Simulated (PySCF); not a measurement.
Gas-phase reaction: 3 F2 + 2 C3H4 (allene) + 2 C3H5 (allyl) = 6 CH2CHF

Computed with PySCF and rigid-rotor harmonic-oscillator thermochemistry at 1 bar. † marks an energy on the PBE0/def2-TZVP geometry and frequencies; other levels use their own. MP2 and CCSD(T) freeze the core. 6-31G* has spherical d functions here. Open shells (unrestricted): C3H5 (allyl) (multiplicity 2); the rest are closed-shell singlets. B3LYP is the form with VWN-RPA correlation. MP2 isn't extrapolated to the basis-set limit. CCSD(T) isn't extrapolated to the basis-set limit. Warning, spin contamination: C3H5 (allyl) (CCSD(T)/def2-SVP†, HF/def2-TZVP†, MP2/def2-TZVPP†).

```json
[
 {"level": "B3LYP/6-31G*", "ΔH°(298 K), kJ": "-1517"},
 {"level": "CCSD(T)/def2-SVP†", "ΔH°(298 K), kJ": "-1553"},
 {"level": "HF/def2-TZVP†", "ΔH°(298 K), kJ": "-1601"},
 {"level": "MP2/def2-TZVPP†", "ΔH°(298 K), kJ": "[?]"},
 {"level": "PBE/def2-SVP", "ΔH°(298 K), kJ": "[?]"},
 {"level": "LDA/def2-TZVP†", "ΔH°(298 K), kJ": "[?]"}
]
```

### Question
What belongs in the gaps?

### Answer

- MP2/def2-TZVPP†, ΔH°(298 K), kJ: -1680
- PBE/def2-SVP, ΔH°(298 K), kJ: -1529
- LDA/def2-TZVP†, ΔH°(298 K), kJ: -1638
